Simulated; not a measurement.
Mean-square displacements in composition SiGe3, cell Si16Ge48, first heated far above this temperature, then brought to it, at a temperature that wasn't checked against the liquidus, so perhaps supercooled [in the run: mean temperature 1179 K (target 1220 K); density 4.63 g/cm³; one k-point, which a denser mesh shifts by 0.1 GPa in pressure and 0.11 eV/Å in forces], at 1179 K. These are PBE (plane waves, PAW) values and carry that method's errors.

```tsv
t (ps)	MSD Ge (Å²)	MSD Si (Å²)
0.022	0.018	0.048
0.034	0.043	0.104
0.050	0.090	0.195
0.074	0.185	0.337
0.110	0.350	0.539
0.160	0.601	0.846
0.236	1.01	1.38
0.346	1.69	2.22
0.508	2.78	3.59
0.744	4.48	5.54
1.092	7.08	8.30
1.600	11.1	12.6
2.346	17.0	19.6
3.438	26.5	30.2
```

**Question.** Which species diffuse, and with what coefficients (D = slope/6 at long times)?

**Answer.** All species diffuse (liquid). D(Ge) = 14 × 10⁻⁵ cm²/s (± 14 % between four groups of atoms); D(Si) = 16 × 10⁻⁵ cm²/s (± 13 % between four groups of atoms) (1 Å²/ps = 10⁻⁴ cm²/s; fit over 20 to 60 % of the run; no finite-size correction, which would raise a liquid's D by some tens of per cent).
